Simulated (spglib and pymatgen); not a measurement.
Ce(CoP)2: a form to analyse

Ce(CoP)₂: tetragonal, a = 3.9116 Å, b = 3.9116 Å, c = 9.3990 Å, α = 90.00°, β = 90.00°, γ = 90.00°.

Question: Compute d for (-1 0 2) and (-1 3 0) and their interplanar angle.

Answer: d(-1 0 2) = 3.006 Å, d(-1 3 0) = 1.237 Å, angle between normals 75.9°; both lie in the zone [-6 -2 -3].

Question: Compute d for (320) and (-1 0 1) and their interplanar angle.

Answer: d(320) = 1.085 Å, d(-1 0 1) = 3.611 Å, angle between normals 140.2°; both lie in the zone [2 -3 2].

Question: Give the spacings of the planes (3 -2 3) and (221) and the angle between them.

Answer: d(3 -2 3) = 1.025 Å, d(221) = 1.368 Å, angle between normals 76.6°; both lie in the zone [-8 3 10].

Coordinates from mp-5820 of the Materials Project (computed, not measured). Worked out with spglib and pymatgen to 0.01 Å.
